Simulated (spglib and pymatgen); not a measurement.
Simulated powder pattern, Cu Kα, λ = 1.54184 Å (kinematic, ideal powder, no thermal factors, no anomalous dispersion; the 14 strongest lines at most, above 1 %, up to 2θ = 90°):

```
2θ (°)  I/Imax (%)
------  ----------
15.30           20
24.88           30
28.53          100
29.22           93
29.45           36
29.68           49
29.99           47
30.87           35
45.67           23
47.06           29
49.00           24
51.04           77
51.34           17
58.34           16
```

Q: Pick the candidate that matches the pattern.
A. RbNi2F6, Imma (No. 74), a = 7.1191 Å, b = 7.4360 Å, c = 9.9663 Å, α = β = γ = 90.00°
B. Rb3ScF6, P4/mnc (No. 128), a = b = 6.3808 Å, c = 9.4276 Å, α = β = γ = 90.00°
C. Rb3NiF7, P4/mbm (No. 127), a = b = 7.9093 Å, c = 5.8324 Å, α = β = γ = 90.00°
D. RbNiF3, P6₃/mmc (No. 194), a = b = 5.8322 Å, c = 14.2734 Å, α = β = 90.00°, γ = 120.00°

A: A, RbNi2F6, Imma (No. 74), a = 7.1191 Å, b = 7.4360 Å, c = 9.9663 Å, α = β = γ = 90.00°

Other candidates: RbNiF3, DFT-relaxed, Materials Project mp-556488; Rb3NiF7, DFT-relaxed, Materials Project mp-17362; Rb3ScF6, DFT-relaxed, Materials Project mp-1209282.

Structure: Materials Project mp-1179708, relaxed with DFT. Analysis: spglib and pymatgen, 0.01 Å.
